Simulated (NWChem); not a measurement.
```csv
,SMILES,formula,geometry optimised at
A,O=C1OC([SiH3])O1,C2H4O3Si,PBE0/def2-SVP
B,O([Si]O)C,"CH4O2Si, singlet",PBE0/def2-SVP
C,C([C@@H]([SiH3])F)Cl,C2H6ClFSi,PBE0/def2-SVP
D,FC(F)[SiH2][SiH3],CH6F2Si2,B3LYP/6-31G* (spherical d)
```

Question: Rank by dipole moment, lowest first, as NWChem gives it at M05-2X/6-31G*. Flexible species stand in one conformer each, which need not be the lowest.

Answer: D (1.72 D), B (2.17 D), C (2.69 D), A (4.13 D)
